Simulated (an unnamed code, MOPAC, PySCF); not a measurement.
Isomers of C3H3NO: 1 is n1cocc1, 2 is c1cnoc1; one conformer of each (the lowest of an xTB search), B3LYP-D3(BJ)/def2-TZVP minima.
Isomer 1 (charge 0, multiplicity 1):
```xyz
8

C     -0.907    -0.416     0.240
C     -0.583     0.794    -0.264
O      0.779     0.841    -0.397
C      1.202    -0.369     0.045
N      0.256    -1.153     0.433
H     -1.878    -0.814     0.478
H     -1.131     1.668    -0.562
H      2.263    -0.551     0.028
```
Isomer 2 (charge 0, multiplicity 1, Z-matrix in Å and degrees):
```
C
C 1 1.3542
O 2 1.3405 1 110.39
H 1 1.0750 2 128.28 3 180.00
H 2 1.0770 3 116.14 1 180.00
N 3 1.3953 2 108.85 5 -180.00
C 6 1.3051 3 105.35 2 0.00
H 7 1.0790 6 118.97 3 180.00
```

No zero-point or thermal terms.

The state that PM3, PM7 reach isn't checked; PM7 holds dispersion and hydrogen-bond terms.

Programs: unnamed code; MOPAC for PM3, PM7 (differences of heats of formation); PySCF for the dispersion terms. Values without a source in brackets are computed.

**Question.** One of these levels gives 119.2 kJ/mol for the electronic energy of isomer 2 less that of isomer 1. Which one is it?
(A) HF/cc-pVTZ
(B) BHLYP-D4/def2-TZVPP
(C) PM3
(D) PM7

**Answer.** A, HF/cc-pVTZ. The others give 148.5 (PM3), 93.0 (PM7), 106.6 (BHLYP-D4/def2-TZVPP)
